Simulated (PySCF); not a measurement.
Gas-phase reaction: 4 InH₂Cl + InH ⇌ 2 InCl₂ + 3 InH₃

Method: PySCF energies plus ideal-gas RRHO corrections (1 bar). † marks an energy on the PBE0/def2-TZVP geometry and frequencies. MP2 freezes the core. Open shells (unrestricted): InCl₂ (multiplicity 2); the rest are closed-shell singlets. B3LYP is the form with VWN-RPA correlation. In: scalar-relativistic def2 core potential, no spin-orbit coupling. InH₂Cl, InH, InCl₂, InH₃: computed as isolated molecules; such fragments, hydroxides, amides, oligomers or adducts are transient or little studied in the gas. MP2 isn't extrapolated to the basis-set limit; its ΔH°(298 K) is 137.8 kJ in def2-SVP and 169.3 kJ in def2-TZVPP. The harmonic model lacks anharmonicity and excited electronic states, which grow with temperature; levels with a mode under 35 cm⁻¹ are left out. Soft modes under 120 cm⁻¹ make the harmonic entropy rough for InCl₂.

| level | ΔE electronic, kJ | ΔH°(298 K), kJ | ΔS°(298 K), J/K | ΔG°(1600 K), kJ |
|---|---|---|---|---|
| B3LYP/def2-TZVP† | 147 | 145 | 3 | 146 |
| BLYP/def2-TZVP† | 140 | 138 | 3 | 139 |
| HF/def2-TZVP† | 110 | 108 | 3 | 109 |
| MP2/def2-SVP† | 139 | 138 | 3 | 139 |
| PBE0/def2-QZVP† | 145 | 143 | 3 | 144 |
ΔH° is lowest at HF/def2-TZVP† and highest at B3LYP/def2-TZVP†. No reference value is set beside these.
